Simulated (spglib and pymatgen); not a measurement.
**Cs₂RbTlF₆ in Fm-3m**

Space group Fm-3m (No. 225); a = 9.782 Å, b = 9.782 Å, c = 9.782 Å, α = 90.00°, β = 90.00°, γ = 90.00°

```tsv
atom	site	symmetry	x	y	z
Cs	8c	-43m	0.2500	0.2500	0.2500
Rb	4b	m-3m	0.5000	0.5000	0.5000
Tl	4a	m-3m	0.0000	0.0000	0.0000
F	24e	4m.m	0.0000	0.0000	0.2254
```

Q: Do the factor-group analysis of the Γ-point phonons.

A: Point group m-3m, 10 atoms in the primitive cell, 30 modes. Γ = A1g + Eg + T1g + 2T2g + 5T1u + T2u. Acoustic: T1u. IR active: 4T1u. Raman active: A1g + Eg + 2T2g. Silent: T1g + T2u. (Labels as in phonopy's character tables, standard setting.)

The structure is the DFT-relaxed one (GGA, GGA+U or r2SCAN) of Materials Project entry mp-989567. Analysis: spglib and pymatgen, 0.01 Å.
